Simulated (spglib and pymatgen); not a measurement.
Total pair distribution g(r) of the ideal crystal, all pairs weighted alike, broadened by a Gaussian of σ = 0.08 Å:

(r (Å), g(r)): (2.1, 0.00); (2.2, 0.08); (2.3, 0.81); (2.4, 2.78); (2.5, 4.10); (2.6, 2.35); (2.7, 0.39); (2.8, 0.09); (2.9, 0.52); (3.0, 1.91); (3.1, 2.51); (3.2, 1.73); (3.3, 1.85); (3.4, 1.54); (3.5, 0.62); (3.6, 0.42); (3.7, 0.40); (3.8, 0.17); (3.9, 0.17); (4.0, 0.85); (4.1, 1.59); (4.2, 1.27); (4.3, 0.61); (4.4, 0.24); (4.5, 0.46); (4.6, 1.09); (4.7, 0.99); (4.8, 0.84); (4.9, 0.97); (5.0, 1.03); (5.1, 1.35); (5.2, 1.73); (5.3, 1.76); (5.4, 1.29); (5.5, 1.17); (5.6, 1.31); (5.7, 0.97); (5.8, 0.83); (5.9, 0.68); (6.0, 0.57)

Q: Which structure gives this pair distribution?
(A) Ta9(CoS3)2, P-62m (No. 189), a = b = 10.3143 Å, c = 6.5850 Å, α = β = 90.00°, γ = 120.00°
(B) Ta2MoS6, Cm (No. 8), a = 5.7147 Å, b = 9.8984 Å, c = 6.6723 Å, α = γ = 90.00°, β = 106.61°
(C) TaMoS4, Cm (No. 8), a = 12.7259 Å, b = 3.2743 Å, c = 5.6784 Å, α = γ = 90.00°, β = 98.60°
(D) TaMoS4, Pm (No. 6), a = 5.6830 Å, b = 3.2744 Å, c = 6.5698 Å, α = γ = 90.00°, β = 106.91°

A: A, Ta9(CoS3)2, P-62m (No. 189), a = b = 10.3143 Å, c = 6.5850 Å, α = β = 90.00°, γ = 120.00°

Other candidates: Ta2MoS6, DFT-relaxed, Materials Project mp-1218002; TaMoS4, DFT-relaxed, Materials Project mp-1217910; TaMoS4, DFT-relaxed, Materials Project mp-1217917.

Coordinates from mp-29580 of the Materials Project (computed, not measured). Worked out with spglib and pymatgen to 0.01 Å.
